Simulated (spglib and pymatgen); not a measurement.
Simulated powder pattern, Co Kα, λ = 1.79026 Å (kinematic, ideal powder, no thermal factors, no anomalous dispersion; the 14 strongest lines at most, above 1 %, up to 2θ = 90°):

| 2θ (°) | I/Imax (%) |
|---|---|
| 34.49 | 20 |
| 34.60 | 71 |
| 34.64 | 15 |
| 40.74 | 89 |
| 40.83 | 48 |
| 40.83 | 100 |
| 40.86 | 46 |
| 49.69 | 25 |
| 66.11 | 39 |
| 66.23 | 27 |
| 66.28 | 16 |
| 72.74 | 20 |
| 72.99 | 80 |
| 73.09 | 20 |

Task: To which candidate does the pattern belong?
A. AlCrFeO4, Imma (No. 74), a = 5.8723 Å, b = 6.0446 Å, c = 8.3335 Å, α = β = γ = 90.00°
B. ZnCrFeO4, Imma (No. 74), a = 6.0128 Å, b = 6.0384 Å, c = 8.5055 Å, α = β = γ = 90.00°
C. TlCr2FeO8, C2/m (No. 12), a = 8.9474 Å, b = 5.5613 Å, c = 8.2875 Å, α = γ = 90.00°, β = 94.49°

Result: B, ZnCrFeO4, Imma (No. 74), a = 6.0128 Å, b = 6.0384 Å, c = 8.5055 Å, α = β = γ = 90.00°

Other candidates: AlCrFeO4, DFT-relaxed, Materials Project mp-1229097; TlCr2FeO8, DFT-relaxed, Materials Project mp-1208083.

Structure: Materials Project mp-1215793, relaxed with DFT. By spglib and pymatgen, symprec 0.01 Å.
